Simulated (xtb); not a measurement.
Zn(Cl)(GeH3) (ClGeH₃Zn), SMILES [GeH3][Zn][Cl]. All values are semi-empirical tight-binding results from xtb (GFN2-xTB unless named), good for trends rather than for accurate numbers. Geometry optimised at GFN2-xTB. The structure was generated by enumeration; whether it is a known compound was not checked.

For metal compounds this method's bond lengths and energies can be far off.

Problem. Estimate the properties. (Estimate from the structure and the level; the computed values follow.)

Solution. 
```
Item                                          Result
-------------------------------------  -------------
point group as xtb finds it                      C3v
orbital gap                                  5.50 eV
zero-point energy                      14.3 kcal/mol
G − E(el) at 298.15 K (modified RRHO)  -4.9 kcal/mol
```
